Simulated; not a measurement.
System: sum formula ZrOBr (charge 0, doublet). The spin state was set by rule; other spins were not relaxed. 
Structure (B3LYP-D3(BJ)/def2-TZVP minimum search):
SMILES: [O]=[Zr][Br]
```xyz
3

Zr     0.9179    -0.4032     0.1913
O      1.7141    -0.1749    -1.3322
Br    -1.4408     0.5007     0.0859
```
Charge 0, spin multiplicity 2.

Property: vertical ionisation energy (to the singlet state of charge +1; each state is the SCF solution reached for its spin; for the singlet T1 is 0.028), in eV. Cores are frozen in the correlated levels unless marked. UHF or UKS for open shells. Spin-orbit coupling is left out. Frozen are the shells of the preceding noble gas and the d and f shells that filled before the atom's block. Past Kr the def2 sets carry scalar-relativistic core potentials. CBS marks a two-point X^-3 extrapolation of the correlation energy; Hartree-Fock from the larger set. The bracket is a focal-point correction in the basis named.

```tsv
level	program	vertical ionisation energy (eV)
SVWN5/def2-TZVPD	unnamed code	7.37
RI-MP2/def2-TZVPPD	unnamed code	6.76
RI-MP2/def2-QZVPPD	unnamed code	6.79
RI-MP2/CBS(def2-TZVPPD,def2-QZVPPD)	unnamed code	6.83
```

Task: What does RI-MP2/CBS(def2-TZVPPD,def2-QZVPPD)+[CCSD(T)-MP2]/def2-TZVPPD give?

Result: 7.05 eV
